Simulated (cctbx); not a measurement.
## What resolution and counting buy: CaGeS3

Space group P2_12_12_1 (no. 19), a = 5.1770 Å, b = 6.5470 Å, c = 14.1850 Å, α = 90.00°, β = 90.00°, γ = 90.00°.

```
atom  mult.       x       y       z  Ueq (Å²)
 Ge1      4  0.2882  0.3359  0.5957    0.0184
 Ca1      4  0.7756  0.8338  0.6298    0.0232
  S1      4  0.2772  0.6753  0.5850    0.0144
  S2      4  0.2433  0.0953  0.7150    0.0113
  S3      4  0.7594  0.2719  0.5729    0.0291
```

The model was made for the exercise: a known structure type with other elements put in, its volume estimated, not relaxed; displacement parameters are assumed.

Five simulated data sets (cctbx; Mo Kα, λ = 0.71073 Å; 6 % proportional error) differ in resolution or exposure (noise floor 8 counts in the first three, 8 in the last two). Each is refined with the right model, isotropic at 1.1 Å and anisotropic otherwise. How do the figures of merit and the uncertainties move?

| d min (Å) | top counts | ⟨I/σ⟩ (unmerged, absences included) | unique | param. (scale apart) | Rint | R1 | GooF | largest s.u. xyz (fractional) | s.u. U of S1 (Å²) | largest error (Å) |
| --- | --- | --- | --- | --- | --- | --- | --- | --- | --- | --- |
| 1.1 | 5000 | 6.6 | 372 | 20 | 0.065 | 0.0418 | 1.16 | 0.00104 | 0.0011 | 0.0110 |
| 0.84 | 5000 | 5.1 | 834 | 45 | 0.087 | 0.0410 | 0.92 | 0.00059 | 0.0011 | 0.0054 |
| 0.6 | 5000 | 2.9 | 2310 | 45 | 0.142 | 0.0625 | 0.93 | 0.00047 | 0.0006 | 0.0044 |
| 0.75 | 300 | 0.5 | 1173 | 45 | 0.605 | 0.1735 | 0.90 | 0.00456 | 0.0105 | 0.0658 |
| 0.75 | 3000 | 3.2 | 1173 | 45 | 0.138 | 0.0579 | 0.90 | 0.00071 | 0.0013 | 0.0095 |

The number of reflections grows roughly as 1/d³: 372, 834 and 2310 here. R1 follows the noise rather than the truth: at 300 counts it is 0.1735, at 3000 counts 0.0579, while GooF is 0.90 and 0.90: the weights 1/σ² carry the noise. The s.u. of U (U11 where anisotropic) for S1 goes 0.0011, 0.0011, 0.0006 Å² with resolution and 0.0105, 0.0013 Å² with exposure.

The 1.1 Å row also differs in its displacement model, so it isn't a clean test of resolution.

Hardware for the 0.6 Å refinement: 0.41 s on 1 thread of Arm Neoverse V2, with other jobs on the host, peak memory 0.09 GiB.

[Logs are printed without paths, hosts, clocks, repeated set-up lines and the standing remarks that a program may print on its own settings, such as how far it seeks lower states.]
